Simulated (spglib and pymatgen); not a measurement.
```cif
data_As4Cs2Ir4
_chemical_formula_sum 'Cs2 As4 Ir4'
_space_group_name_H-M_alt 'I4/mmm'
_space_group_IT_number 139
_space_group_name_Hall '-I 4 2'
_cell_length_a 4.04184
_cell_length_b 4.04184
_cell_length_c 14.81933
_cell_angle_alpha 90.000
_cell_angle_beta 90.000
_cell_angle_gamma 90.000
loop_
_atom_site_label
_atom_site_type_symbol
_atom_site_symmetry_multiplicity
_atom_site_Wyckoff_symbol
_atom_site_fract_x
_atom_site_fract_y
_atom_site_fract_z
_atom_site_occupancy
Cs1 Cs 2 a 0.00000 0.00000 0.00000 1
As1 As 4 e 0.00000 0.00000 0.34310 1
Ir1 Ir 4 d 0.00000 0.50000 0.25000 1
```

**Question.** List the strongest reflections for Cu Kα radiation (λ = 1.54184 Å).

**Answer.** Simulated powder pattern, Cu Kα, λ = 1.54184 Å (kinematic, ideal powder, no thermal factors, no anomalous dispersion; the 30 strongest lines at most, above 1 %, up to 2θ = 90°):

```json
[
 {"2θ (°)": "11.94", "d (Å)": "7.410", "I/Imax (%)": "100", "hkl": "(002)"},
 {"2θ (°)": "24.02", "d (Å)": "3.705", "I/Imax (%)": "35", "hkl": "(004)"},
 {"2θ (°)": "28.53", "d (Å)": "3.128", "I/Imax (%)": "46", "hkl": "(103)"},
 {"2θ (°)": "31.30", "d (Å)": "2.858", "I/Imax (%)": "2.1", "hkl": "(110)"},
 {"2θ (°)": "33.61", "d (Å)": "2.667", "I/Imax (%)": "76", "hkl": "(112)"},
 {"2θ (°)": "37.63", "d (Å)": "2.390", "I/Imax (%)": "2.5", "hkl": "(105)"},
 {"2θ (°)": "39.84", "d (Å)": "2.263", "I/Imax (%)": "31", "hkl": "(114)"},
 {"2θ (°)": "44.85", "d (Å)": "2.021", "I/Imax (%)": "37", "hkl": "(200)"},
 {"2θ (°)": "46.58", "d (Å)": "1.950", "I/Imax (%)": "15", "hkl": "(202)"},
 {"2θ (°)": "48.73", "d (Å)": "1.869", "I/Imax (%)": "57", "hkl": "(116)"},
 {"2θ (°)": "49.19", "d (Å)": "1.852", "I/Imax (%)": "8.3", "hkl": "(008)"},
 {"2θ (°)": "51.51", "d (Å)": "1.774", "I/Imax (%)": "19", "hkl": "(204)"},
 {"2θ (°)": "54.02", "d (Å)": "1.697", "I/Imax (%)": "15", "hkl": "(213)"},
 {"2θ (°)": "59.46", "d (Å)": "1.554", "I/Imax (%)": "5.2", "hkl": "(118)"},
 {"2θ (°)": "60.74", "d (Å)": "1.525", "I/Imax (%)": "4.5", "hkl": "(109)"},
 {"2θ (°)": "62.69", "d (Å)": "1.482", "I/Imax (%)": "2.5", "hkl": "(0 0 10)"},
 {"2θ (°)": "65.30", "d (Å)": "1.429", "I/Imax (%)": "12", "hkl": "(220)"},
 {"2θ (°)": "66.65", "d (Å)": "1.403", "I/Imax (%)": "5.4", "hkl": "(222)"},
 {"2θ (°)": "68.74", "d (Å)": "1.366", "I/Imax (%)": "12", "hkl": "(208)"},
 {"2θ (°)": "70.65", "d (Å)": "1.333", "I/Imax (%)": "7.5", "hkl": "(224)"},
 {"2θ (°)": "71.75", "d (Å)": "1.316", "I/Imax (%)": "6.1", "hkl": "(1 1 10)"},
 {"2θ (°)": "72.76", "d (Å)": "1.300", "I/Imax (%)": "3.1", "hkl": "(303)"},
 {"2θ (°)": "75.48", "d (Å)": "1.260", "I/Imax (%)": "15", "hkl": "(312)"},
 {"2θ (°)": "77.26", "d (Å)": "1.235", "I/Imax (%)": "3.4", "hkl": "(0 0 12)"},
 {"2θ (°)": "78.59", "d (Å)": "1.217", "I/Imax (%)": "4.3", "hkl": "(219)"},
 {"2θ (°)": "79.29", "d (Å)": "1.208", "I/Imax (%)": "8.8", "hkl": "(314)"},
 {"2θ (°)": "80.34", "d (Å)": "1.195", "I/Imax (%)": "5.0", "hkl": "(2 0 10)"},
 {"2θ (°)": "85.55", "d (Å)": "1.135", "I/Imax (%)": "24", "hkl": "(316)"},
 {"2θ (°)": "85.90", "d (Å)": "1.131", "I/Imax (%)": "7.1", "hkl": "(228)"},
 {"2θ (°)": "89.69", "d (Å)": "1.093", "I/Imax (%)": "3.7", "hkl": "(323)"}
]
```

The structure is the DFT-relaxed one (GGA, GGA+U or r2SCAN) of Materials Project entry mp-1206348. By spglib and pymatgen, symprec 0.01 Å.
